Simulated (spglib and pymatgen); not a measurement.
Na$_{2}$HF$_{4}$ in P2/m

Space group P2/m (No. 10); a = 4.6610 Å, b = 3.4959 Å, c = 5.8623 Å, α = γ = 90.00°, β = 110.74°

```tsv
atom	site	symmetry	x	y	z
Na	1g	2/m	0.5000	0.0000	0.5000
Na	1b	2/m	0.0000	0.5000	0.0000
H	1f	2/m	0.0000	0.5000	0.5000
F	2m	m	0.3438	0.0000	0.0752
F	2n	m	0.1734	0.5000	0.4056
```

### Question
List all atoms of the conventional cell.

### Answer
7 atoms, in fractional coordinates:

```json
[
 {"atom": "Na", "x": "0.5000", "y": "0.0000", "z": "0.5000"},
 {"atom": "Na", "x": "0.0000", "y": "0.5000", "z": "0.0000"},
 {"atom": "H", "x": "0.0000", "y": "0.5000", "z": "0.5000"},
 {"atom": "F", "x": "0.3438", "y": "0.0000", "z": "0.0752"},
 {"atom": "F", "x": "0.6562", "y": "0.0000", "z": "0.9248"},
 {"atom": "F", "x": "0.1734", "y": "0.5000", "z": "0.4056"},
 {"atom": "F", "x": "0.8266", "y": "0.5000", "z": "0.5944"}
]
```

Coordinates from mp-37458 of the Materials Project (computed, not measured). (spglib and pymatgen; tolerance 0.01 Å.)
